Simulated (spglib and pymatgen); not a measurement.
**TaRu3 in Pm-3m**

Space group Pm-3m (No. 221); a = 3.8775 Å, b = 3.8775 Å, c = 3.8775 Å, α = 90.00°, β = 90.00°, γ = 90.00°

```json
[
 {"atom": "Ta", "site": "1b", "symmetry": "m-3m", "x": "0.5000", "y": "0.5000", "z": "0.5000"},
 {"atom": "Ru", "site": "3d", "symmetry": "4/mm.m", "x": "0.0000", "y": "0.0000", "z": "0.5000"}
]
```

Question: List all atoms of the conventional cell.

Answer: 4 atoms, in fractional coordinates:

```csv
atom,x,y,z
Ta,0.5000,0.5000,0.5000
Ru,0.0000,0.0000,0.5000
Ru,0.0000,0.5000,0.0000
Ru,0.5000,0.0000,0.0000
```

Structure: Materials Project mp-867816, relaxed with DFT. (spglib and pymatgen; tolerance 0.01 Å.)
